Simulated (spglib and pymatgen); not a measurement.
Space group I-4m2 (No. 119); a = b = 7.265 Å, c = 6.382 Å, α = β = γ = 90.00°

```json
[
 {"atom": "Y", "site": "2a", "symmetry": "-4m2", "x": "0.0000", "y": "0.0000", "z": "0.0000"},
 {"atom": "Gd", "site": "2d", "symmetry": "-4m2", "x": "0.5000", "y": "0.0000", "z": "0.2500"},
 {"atom": "V", "site": "2c", "symmetry": "-4m2", "x": "0.0000", "y": "0.5000", "z": "0.2500"},
 {"atom": "V", "site": "2b", "symmetry": "-4m2", "x": "0.0000", "y": "0.0000", "z": "0.5000"},
 {"atom": "O", "site": "8i", "symmetry": ".m.", "x": "0.0000", "y": "0.3154", "z": "0.0766"},
 {"atom": "O", "site": "8i", "symmetry": ".m.", "x": "0.1825", "y": "0.0000", "z": "0.3231"}
]
```

**Question.** How many optical modes are there at Γ, of which symmetry, and which show in IR and Raman spectra?

**Answer.** Point group -42m, 12 atoms in the primitive cell, 36 modes. Γ = 4A1 + 2A2 + 2B1 + 8B2 + 10E. Acoustic: B2 + E. IR active: 7B2 + 9E. Raman active: 4A1 + 2B1 + 7B2 + 9E. Silent: 2A2. (Labels as in phonopy's character tables, standard setting.)

**Question.** State what symmetry allows for the dielectric, piezoelectric and elastic tensors.

**Answer.** 
- Point group: -42m
- Centre of inversion: no
- Chiral (Sohncke) group: no
- Spontaneous polarisation: forbidden
- Dielectric tensor: 2 independent; non-zero ε11, ε22, ε33
- Piezoelectric tensor: 2 independent; non-zero d15, d24, d31, d32
- Elastic tensor: 6 independent; non-zero C11, C12, C13, C22, C23, C33, C44, C55, C66

(Cartesian frame: a along x, b in the xy plane; Voigt indices.)

Coordinates from mp-1224411 of the Materials Project (computed, not measured). (spglib and pymatgen; tolerance 0.01 Å.)
